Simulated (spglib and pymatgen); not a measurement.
EuTmCuS3 structure problem

Given:

```
EuTmCuS3
1.0
    1.94139    -6.40604     0.00000
    1.94139     6.40604     0.00000
    0.00000     0.00000    10.07571
Eu Tm Cu S
2 2 2 6
Direct
  0.75106   0.24894   0.25000
  0.24894   0.75106   0.75000
  0.00000   0.00000   0.50000
  0.00000   0.00000   0.00000
  0.52584   0.47416   0.75000
  0.47416   0.52584   0.25000
  0.07964   0.92036   0.25000
  0.92036   0.07964   0.75000
  0.63782   0.36218   0.56832
  0.36218   0.63782   0.43168
  0.36218   0.63782   0.06832
  0.63782   0.36218   0.93168
```

Problem. Determine the space group and list the independent atoms.

Solution. Orthorhombic, point group mmm, Pearson symbol oS24; the primitive cell holds 12 atoms. Sites, in one of the equivalent choices of origin:

Space group Cmcm (No. 63); a = 3.8828 Å, b = 12.8121 Å, c = 10.0757 Å, α = 90.00°, β = 90.00°, γ = 90.00°

| atom | site | symmetry | x | y | z |
|---|---|---|---|---|---|
| Eu | 4c | m2m | 0.0000 | 0.2489 | 0.7500 |
| Tm | 4a | 2/m.. | 0.0000 | 0.0000 | 0.0000 |
| Cu | 4c | m2m | 0.0000 | 0.4742 | 0.2500 |
| S | 4c | m2m | 0.0000 | 0.0796 | 0.2500 |
| S | 8f | m.. | 0.0000 | 0.3622 | 0.0683 |

The structure is the DFT-relaxed one (GGA, GGA+U or r2SCAN) of Materials Project entry mp-12728. Worked out with spglib and pymatgen to 0.01 Å.
